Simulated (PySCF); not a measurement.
Gas-phase reaction: MgI2 + Mg = 2 MgI

Method: PySCF energies plus ideal-gas RRHO corrections (1 bar). 'Table' is the NASA 1993 thermochemical table (part measured, part estimated). After a fit of one offset per element over all species, the range-separated, M06-2X, PBE0/def2-QZVP and CCSD(T)/def2-TZVPP enthalpies, where run, lie to one side of the table for MgI (+23 kJ/mol): a fault of the table's entry, another state or a shared error of the levels is possible; this was not checked at source. † marks an energy on the PBE0/def2-TZVP geometry and frequencies; other levels use their own. Open shells (unrestricted): MgI (multiplicity 2); the rest are closed-shell singlets. I: scalar-relativistic def2 core potential, no spin-orbit coupling. For this reaction the table lies outside the span of B3LYP, CCSD(T), M06-2X, MP2, PBE0, r2SCAN, ωB97M-V, ωB97X-V in their largest bases here; which side is off was not settled. The table's entry may be an old estimate for MgI2, MgI (not checked at source).

PBE/def2-SVP gives ΔH°(298 K) = 123.7 kJ.

Question: What does HF/def2-TZVP† give, and where does the table lie?

Answer: HF/def2-TZVP†: 72.5 kJ. Table: 62.4 kJ.
